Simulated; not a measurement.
Level of theory: the program with PBE-D3(BJ)/def2-SVP. No frequencies were computed at this level.

Input for the program:
```yaml
crystal:
  periodic: [false, false, false]
  atoms:
    - { symbol: Sc, position_ang: [0.115959, 0.303979, 0.169622] }
    - { symbol: N, position_ang: [-1.4943, 1.468855, -0.137737] }
    - { symbol: C, position_ang: [-1.630695, 2.656786, -0.974745] }
    - { symbol: C, position_ang: [-2.790772, 1.223598, 0.500874] }
    - { symbol: H, position_ang: [-2.408103, 2.50853, -1.744019] }
    - { symbol: H, position_ang: [-1.932959, 3.52999, -0.371236] }
    - { symbol: H, position_ang: [-0.686858, 2.892764, -1.476411] }
    - { symbol: H, position_ang: [-3.093161, 2.090775, 1.113118] }
    - { symbol: H, position_ang: [-3.576354, 1.071297, -0.259307] }
    - { symbol: H, position_ang: [-2.756067, 0.337235, 1.146984] }
    - { symbol: N, position_ang: [1.995457, 0.301856, -0.546504] }
    - { symbol: C, position_ang: [2.613065, 1.181776, -1.533696] }
    - { symbol: C, position_ang: [3.01176, -0.661087, -0.111928] }
    - { symbol: H, position_ang: [3.477776, 1.713316, -1.100286] }
    - { symbol: H, position_ang: [2.986201, 0.603476, -2.396497] }
    - { symbol: H, position_ang: [1.896773, 1.924651, -1.898726] }
    - { symbol: H, position_ang: [3.385659, -1.245857, -0.970135] }
    - { symbol: H, position_ang: [3.878533, -0.139576, 0.329696] }
    - { symbol: H, position_ang: [2.608557, -1.357891, 0.633979] }
    - { symbol: Br, position_ang: [-0.309989, -1.533658, 1.788932] }
basis:
  gaussian: { orbitals: def2-svp }
hamiltonian:
  xc: pbe
  dispersion: d3bj
relax:
  max_steps: 150
```

Output:

```
Functional definition: PBE
2399 factors; their error is unknown
mean field evaluation 1: about -98007.8128 eV, gradient 9.6e1 eV
mean field evaluation 2: about -97572.7078 eV, gradient 4.2e2 eV
mean field evaluation 4: about -98006.1344 eV, gradient 1.0e2 eV
mean field evaluation 8: about -98031.0756 eV, gradient 7.8e-1 eV
mean field evaluation 16: about -98030.9336 eV, gradient 1.7e-2 eV
mean field -98030.93362481 eV, -3602.5703629585 hartree, gradient 5.8e-5 eV, S^2 0.000000; 0 other end points of the search recorded, 0 dependent functions left out
reference -98030.93370200 eV, -3602.5703657952 hartree; 53, 53 occupied and 154, 154 virtual orbitals, 2399 factors
relax step   1: F+E_penalty+E_count = -98031.44214569 eV  Δ(F+E_penalty+E_count) = +0.000e0 eV  max|allowed force component| = 8.268e-1 eV/Å  Δτ_max = 0.0000 Å  (34 SCF iters, accepted)
these checks for a lower state are left out or cut short: starts, cluster_reference, orbital_swaps, neighbouring_geometries, increment
2399 factors; their error is unknown
mean field -98031.12562137 eV, -3602.5774187017 hartree, gradient 1.1e-5 eV, S^2 0.000000; 0 other end points of the search recorded, 0 dependent functions left out
reference -98031.12569958 eV, -3602.5774215762 hartree; 53, 53 occupied and 154, 154 virtual orbitals, 2399 factors
relax step   2: F+E_penalty+E_count = -98031.63758338 eV  Δ(F+E_penalty+E_count) = -1.954e-1 eV  max|allowed force component| = 4.196e-1 eV/Å  Δτ_max = 0.1904 Å  (32 SCF iters, accepted)
these checks for a lower state are left out or cut short: starts, cluster_reference, orbital_swaps, neighbouring_geometries, increment
2399 factors; their error is unknown
mean field evaluation 32: about -98031.1707 eV, gradient 4.2e-1 eV
mean field -98031.17122100 eV, -3602.5790944572 hartree, gradient 2.6e-5 eV, S^2 0.000000; 0 other end points of the search recorded, 0 dependent functions left out
reference -98031.17129920 eV, -3602.5790973310 hartree; 53, 53 occupied and 154, 154 virtual orbitals, 2399 factors
relax step   3: F+E_penalty+E_count = -98031.69051156 eV  Δ(F+E_penalty+E_count) = -5.293e-2 eV  max|allowed force component| = 1.962e-1 eV/Å  Δτ_max = 0.1941 Å  (31 SCF iters, accepted)
these checks for a lower state are left out or cut short: starts, cluster_reference, orbital_swaps, neighbouring_geometries, increment
2399 factors; their error is unknown
mean field -98031.17355245 eV, -3602.5791801364 hartree, gradient 2.1e-5 eV, S^2 0.000000; 0 other end points of the search recorded, 0 dependent functions left out
reference -98031.17363084 eV, -3602.5791830174 hartree; 53, 53 occupied and 154, 154 virtual orbitals, 2399 factors
relax step   4: F+E_penalty+E_count = -98031.69299555 eV  Δ(F+E_penalty+E_count) = -2.484e-3 eV  max|allowed force component| = 2.901e-2 eV/Å  Δτ_max = 0.0117 Å  (34 SCF iters, accepted)
these checks for a lower state are left out or cut short: starts, cluster_reference, orbital_swaps, neighbouring_geometries, increment
2399 factors; their error is unknown
mean field -98031.17383635 eV, -3602.5791905696 hartree, gradient 1.8e-5 eV, S^2 0.000000; 0 other end points of the search recorded, 0 dependent functions left out
reference -98031.17391471 eV, -3602.5791934492 hartree; 53, 53 occupied and 154, 154 virtual orbitals, 2399 factors
relax step   5: F+E_penalty+E_count = -98031.69309854 eV  Δ(F+E_penalty+E_count) = -1.030e-4 eV  max|allowed force component| = 4.928e-3 eV/Å  Δτ_max = 0.0045 Å  (35 SCF iters, accepted)
2399 factors; their error is unknown
mean field evaluation 64: about -98031.1735 eV, gradient 3.8e-1 eV
mean field -98031.17383635 eV, -3602.5791905696 hartree, gradient 2.9e-5 eV, S^2 0.000000; 1 other end points of the search recorded, 0 dependent functions left out
reference -98031.17391471 eV, -3602.5791934492 hartree; 53, 53 occupied and 154, 154 virtual orbitals, 2399 factors
Total energy: -98031.69317690 eV, -3602.5982759828 hartree
Atom 0 at     0.081573     0.154578     0.302461 Å, force    -0.000799    -0.002841     0.002645 eV/Å
Atom 1 at    -1.360894     1.425711    -0.157471 Å, force     0.003306    -0.001702     0.000155 eV/Å
Atom 2 at    -1.359842     2.573802    -1.033748 Å, force    -0.000290    -0.001592     0.000878 eV/Å
Atom 3 at    -2.646685     1.196368     0.477258 Å, force     0.001645     0.000526    -0.000243 eV/Å
Atom 4 at    -2.102056     2.474989    -1.864859 Å, force    -0.001213    -0.000065    -0.001089 eV/Å
Atom 5 at    -1.614507     3.519815    -0.493793 Å, force    -0.001003     0.001127    -0.000158 eV/Å
Atom 6 at    -0.362814     2.721783    -1.500193 Å, force     0.001889    -0.000344    -0.001141 eV/Å
Atom 7 at    -2.971752     2.064232     1.103369 Å, force    -0.000280     0.000025     0.000495 eV/Å
Atom 8 at    -3.460991     1.015028    -0.267683 Å, force    -0.000626    -0.000646     0.000731 eV/Å
Atom 9 at    -2.604534     0.306329     1.143999 Å, force     0.000554    -0.000014     0.000121 eV/Å
Atom 10 at     1.864013     0.350993    -0.529701 Å, force    -0.003360    -0.000129     0.001222 eV/Å
Atom 11 at     2.349904     1.300000    -1.503972 Å, force    -0.000485    -0.000973     0.001514 eV/Å
Atom 12 at     2.874703    -0.605789    -0.115125 Å, force    -0.001336     0.000742    -0.000897 eV/Å
Atom 13 at     3.208146     1.904475    -1.117423 Å, force     0.001374     0.000750     0.000498 eV/Å
Atom 14 at     2.710186     0.801730    -2.438462 Å, force     0.001220     0.000033    -0.000858 eV/Å
Atom 15 at     1.552860     2.014288    -1.800672 Å, force    -0.001657     0.001595     0.000086 eV/Å
Atom 16 at     3.262136    -1.211906    -0.971508 Å, force     0.000141    -0.000521    -0.000095 eV/Å
Atom 17 at     3.760677    -0.110139     0.354236 Å, force     0.000316    -0.000959     0.000603 eV/Å
Atom 18 at     2.460374    -1.318637     0.632352 Å, force    -0.000523     0.000062    -0.000207 eV/Å
Atom 19 at    -0.350015    -1.706837     1.942915 Å, force     0.001126     0.004928    -0.004260 eV/Å
Dipole moment:     0.119927     0.516643    -0.455499 e Å
```

Cost: around 90 core-seconds (rough).
